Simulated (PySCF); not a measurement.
Gas-phase reaction: 2 Ga₂O + 2 F₂ = 4 GaF + O₂

Method: PySCF energies plus ideal-gas RRHO corrections (1 bar). † marks an energy on the PBE0/def2-TZVP geometry and frequencies. MP2 freezes the core. Open shells (unrestricted): O₂ (multiplicity 3); the rest are closed-shell singlets. Ga: all electrons, no relativistic terms. MP2 isn't extrapolated to the basis-set limit.

M06-2X/def2-TZVP† gives ΔH°(298 K) = -773 kJ.

**Question.** What do PBE0/def2-QZVP†, MP2/def2-SVP†, BLYP/def2-TZVP† give?

**Answer.** PBE0/def2-QZVP†: -786 kJ; MP2/def2-SVP†: -763 kJ; BLYP/def2-TZVP†: -759 kJ. For scale, ΔH°(298 K) is -773 kJ at this level, -760 kJ at ωB97M-V/def2-TZVP†, and runs from -925 to -614 kJ over the 19 levels computed.
